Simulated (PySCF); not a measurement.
Gas-phase reaction: HOI + HI → I2 + H2O

Energies from PySCF (xtb for GFN2), thermal terms from the rigid-rotor harmonic-oscillator model, ideal gas at 1 bar. † marks an energy on the PBE0/def2-TZVP geometry and frequencies; other levels use their own. MP2 freezes the core. All species are closed-shell singlets. I: scalar-relativistic def2 core potential, no spin-orbit coupling. MP2 isn't extrapolated to the basis-set limit; its ΔH°(298 K) is -140.2 kJ in def2-SVP and -140.4 kJ in def2-TZVPP. The harmonic model lacks anharmonicity and excited electronic states, which grow with temperature; levels with a mode under 35 cm⁻¹ are left out.

ΔH° and ΔS° at 298 K: GFN2-xTB -118 kJ, -13 J/K; MP2/def2-TZVPP† -140 kJ, -12 J/K; PBE/def2-SVP -123 kJ, -12 J/K; PBE/def2-TZVP† -128 kJ, -12 J/K.

Task: With the heat capacities included, give log10 K (1 bar) at 600, 800, 1000, 1600, 1800 K from GFN2-xTB, MP2/def2-TZVPP†, PBE/def2-SVP, PBE/def2-TZVP†.

Result: 
```json
[
 {"T (K)": "600", "GFN2-xTB": "9.6", "MP2/def2-TZVPP†": "11.6", "PBE/def2-SVP": "10.0", "PBE/def2-TZVP†": "10.5"},
 {"T (K)": "800", "GFN2-xTB": "7.0", "MP2/def2-TZVPP†": "8.5", "PBE/def2-SVP": "7.4", "PBE/def2-TZVP†": "7.7"},
 {"T (K)": "1000", "GFN2-xTB": "5.4", "MP2/def2-TZVPP†": "6.7", "PBE/def2-SVP": "5.7", "PBE/def2-TZVP†": "6.0"},
 {"T (K)": "1600", "GFN2-xTB": "3.1", "MP2/def2-TZVPP†": "3.9", "PBE/def2-SVP": "3.3", "PBE/def2-TZVP†": "3.5"},
 {"T (K)": "1800", "GFN2-xTB": "2.7", "MP2/def2-TZVPP†": "3.4", "PBE/def2-SVP": "2.8", "PBE/def2-TZVP†": "3.0"}
]
```
